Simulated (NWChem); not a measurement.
Isomers of C3H5FSi, each optimised at PBE0/def2-SVP with NWChem, gas phase unless a solvent is named. Flexible species stand in one conformer each, which need not be the lowest.  Relative energies count from the lowest isomer at each level and are electronic, without zero-point energy, on those geometries.

A: C#C[C@@H](F)[SiH3]
B: FC1=CC[SiH2]1
C: C#C[SiH2]CF

```json
[
 {"quantity": "relative energy, PBE/def2-TZVP (kcal/mol)", "A": "29.5", "B": "0.0", "C": "17.8"},
 {"quantity": "relative energy, LDA (Slater exchange, VWN5)/def2-TZVP (kcal/mol)", "A": "35.2", "B": "0.0", "C": "25.8"},
 {"quantity": "orbital gap (eV), PBE0/def2-SVP", "A": "7.70", "B": "[?]", "C": "7.97"},
 {"quantity": "highest harmonic frequency (cm⁻¹), PBE0/def2-SVP", "A": "3487", "B": "[?]", "C": "3474"}
]
```

**Question.** Some entries are withheld; supply them.

**Answer.** 
- orbital gap (eV), PBE0/def2-SVP, B: 7.41
- highest harmonic frequency (cm⁻¹), PBE0/def2-SVP, B: 3175
